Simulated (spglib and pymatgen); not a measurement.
Tm5Ni2Sb structure problem

```
Tm5Ni2Sb
1.0
   -3.73777     3.73777     6.57886
    3.73777    -3.73777     6.57886
    3.73777     3.73777    -6.57886
Tm Ni Sb
10 4 2
Direct
  0.00000   0.00000   0.00000
  0.50000   0.50000   0.00000
  0.79238   0.29238   0.81276
  0.20762   0.70762   0.18724
  0.29238   0.47962   0.50000
  0.70762   0.52038   0.50000
  0.47962   0.97962   0.18724
  0.52038   0.02038   0.81276
  0.97962   0.79238   0.50000
  0.02038   0.20762   0.50000
  0.13200   0.63200   0.76400
  0.86800   0.36800   0.23600
  0.63200   0.86800   0.50000
  0.36800   0.13200   0.50000
  0.25000   0.25000   0.00000
  0.75000   0.75000   0.00000
```

**Question.** What is the symmetry of this crystal? Give space group, standard cell and sites.

**Answer.** Tetragonal, point group 4/mmm, Pearson symbol tI32; the primitive cell holds 16 atoms. Sites, in one of the equivalent choices of origin:

Space group I4/mcm (No. 140); a = b = 7.4755 Å, c = 13.1577 Å, α = β = γ = 90.00°

```tsv
atom	site	symmetry	x	y	z
Tm	4c	4/m..	0.0000	0.0000	0.0000
Tm	16l	..m	0.3436	0.1564	0.1360
Ni	8h	m.2m	0.1320	0.3680	0.0000
Sb	4a	422	0.0000	0.0000	0.2500
```

Coordinates from mp-1207984 of the Materials Project (computed, not measured). Analysis: spglib and pymatgen, 0.01 Å.
